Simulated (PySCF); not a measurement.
Gas-phase reaction: Sn(OH)₂ + 4 H₂O + SnCl₄ = 2 SnH₂Cl₂ + 3 H₂O₂

Computed with PySCF and rigid-rotor harmonic-oscillator thermochemistry at 1 bar. S°(298 K) at PBE0/def2-TZVP differs from the NASA 1993 table for H₂O₂ (-8 J/mol/K); whether the harmonic model or the table's entry is off was not settled. † marks an energy on the PBE0/def2-TZVP geometry and frequencies. CCSD(T) freezes the core. All species are closed-shell singlets. B3LYP is the form with VWN-RPA correlation. Sn: scalar-relativistic def2 core potential, no spin-orbit coupling. No R ln 2 is added for the mirror-image form of H₂O₂. Sn(OH)₂, SnH₂Cl₂: computed as isolated molecules; such fragments, hydroxides, amides, oligomers or adducts are transient or little studied in the gas. CCSD(T) isn't extrapolated to the basis-set limit; its ΔH°(298 K) is 975.8 kJ in def2-SVP and 1057.9 kJ in def2-TZVPP. The harmonic model lacks anharmonicity and excited electronic states, which grow with temperature; levels with a mode under 35 cm⁻¹ are left out. Internal rotation in Sn(OH)₂, H₂O₂ is treated as a harmonic vibration of one conformer, which makes the entropy rough. Soft modes under 120 cm⁻¹ make the harmonic entropy rough for SnCl₄, SnH₂Cl₂.

ΔH° and ΔS° at 298 K: B3LYP/def2-TZVP† 1027 kJ, -108 J/K; CCSD(T)/def2-SVP† 976 kJ, -108 J/K; CCSD(T)/def2-TZVPP† 1058 kJ, -108 J/K.

With the heat capacities included, give log10 K (1 bar) at 500, 600, 1600, 1800, 2000 K from B3LYP/def2-TZVP†, CCSD(T)/def2-SVP†, CCSD(T)/def2-TZVPP†.


```
T (K)  B3LYP/def2-TZVP†  CCSD(T)/def2-SVP†  CCSD(T)/def2-TZVPP†
-----  ----------------  -----------------  -------------------
500              -113.1             -107.7               -116.3
600               -95.3              -90.8                -97.9
1600              -39.3              -37.6                -40.3
1800              -35.5              -34.0                -36.4
2000              -32.4              -31.1                -33.2
```
